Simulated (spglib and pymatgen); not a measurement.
Space group P6₃/mmc (No. 194); a = b = 4.181 Å, c = 6.797 Å, α = β = 90.00°, γ = 120.00°

```csv
atom,site,symmetry,x,y,z
Be,2a,-3m.,0.0000,0.0000,0.0000
Be,6h,mm2,0.3405,0.1703,0.2500
Mn,4f,3m.,0.3333,0.6667,0.0626
```

Task: Describe the stacking of atomic layers parallel to (101) and the surface mesh of an ideal cut.

Result: Surface mesh 4.181 Å × 7.980 Å, angle 105.2°, area 32.20 Å². The stacking repeats (up to a lateral shift) every 3.196 Å. Layers (atoms within 0.1 Å grouped), per mesh:

| layer | height (Å) | atoms | gap to next (Å) |
|---|---|---|---|
| 1 | 0.00 | Mn | 0.48 |
| 2 | 0.48 | Be2 | 0.25 |
| 3 | 0.73 | Be | 0.25 |
| 4 | 0.99 | Be2 | 0.48 |
| 5 | 1.47 | Mn | 0.55 |
| 6 | 2.02 | Mn Be | 0.31 |
| 7 | 2.33 | Be | 0.31 |
| 8 | 2.64 | Be Mn | 0.55 |

Coordinates from mp-11270 of the Materials Project (computed, not measured). (spglib and pymatgen; tolerance 0.01 Å.)
